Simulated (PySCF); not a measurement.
Gas-phase reaction: 2 AlHCl₂ + 2 O = Al₂O₂ + 2 H + 4 Cl

Method: PySCF energies (xtb for GFN2) plus ideal-gas RRHO corrections (1 bar). S°(298 K) at PBE0/def2-TZVP differs from the NASA 1993 table for Al₂O₂ (-11 J/mol/K); whether the harmonic model or the table's entry is off was not settled. † marks an energy on the PBE0/def2-TZVP geometry and frequencies; other levels use their own. Open shells (unrestricted): O (multiplicity 3, electronic degeneracy 9), H (multiplicity 2), Cl (multiplicity 2, electronic degeneracy 6); the rest are closed-shell singlets. GFN2 has no spin-polarisation term. Spin-orbit splitting is ignored; it lowers the true energy and changes the entropy of O, Cl. AlHCl₂: computed as isolated molecules; such fragments, hydroxides, amides, oligomers or adducts are transient or little studied in the gas. The harmonic model lacks anharmonicity and excited electronic states, which grow with temperature; levels with a mode under 35 cm⁻¹ are left out. Strong static correlation: Al₂O₂.

ΔH° and ΔS° at 298 K: GFN2-xTB 284 kJ, 272 J/K; HF/def2-TZVP† 991 kJ, 272 J/K; PBE0/def2-QZVP† 804 kJ, 272 J/K; PBE0/def2-SVP† 836 kJ, 272 J/K.

**Question.** With the heat capacities included, give log10 K (1 bar) at 500, 600, 800, 1000, 1800 K from GFN2-xTB, HF/def2-TZVP†, PBE0/def2-QZVP†, PBE0/def2-SVP†.

**Answer.** 
```tsv
T (K)	GFN2-xTB	HF/def2-TZVP†	PBE0/def2-QZVP†	PBE0/def2-SVP†
500	-15.3	-89.2	-69.7	-73.1
600	-10.3	-71.9	-55.6	-58.4
800	-4.0	-50.2	-38.0	-40.1
1000	-0.1	-37.1	-27.4	-29.0
1800	6.7	-13.9	-8.4	-9.4
```
